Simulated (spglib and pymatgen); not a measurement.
Film: HfPt, Cmcm (No. 63), a = 3.3697 Å, b = 10.3203 Å, c = 4.2631 Å, α = β = γ = 90.00°.

Substrate: AlN, P6₃mc (No. 186), a = b = 3.1286 Å, c = 5.0170 Å, α = β = 90.00°, γ = 120.00°; face (001).

Q: How well do low-index faces of HfPt match AlN (001)? Give a small common cell within about 3 % in length and 1 % in angle.

A: This is not unique; one that fits is lattice matching after Zur and McGill, cells up to 250 Å², about 3 % in length and 1 % in angle, strain as put on the film; geometry alone, chemistry at the interface ignored.

```csv
film face,film meshes,substrate meshes,area (Å²),side 1 (Å),side 2 (Å),angle (°),strain 1 (%),strain 2 (%)
(100),5,27,228.9,11.28,20.52,81.5,+1.0,+2.9
(010),9,15,127.2,5.42,23.62,83.4,-0.3,-1.3
(001),5,10,84.8,5.42,15.64,90.0,-0.2,-2.3
(110),3,8,67.8,5.42,12.51,90.0,-0.2,-2.2
```

AlN: The structure is the DFT-relaxed one (GGA, GGA+U or r2SCAN) of Materials Project entry mp-661.

Structure: Materials Project mp-1007691, relaxed with DFT. (spglib and pymatgen; tolerance 0.01 Å.)
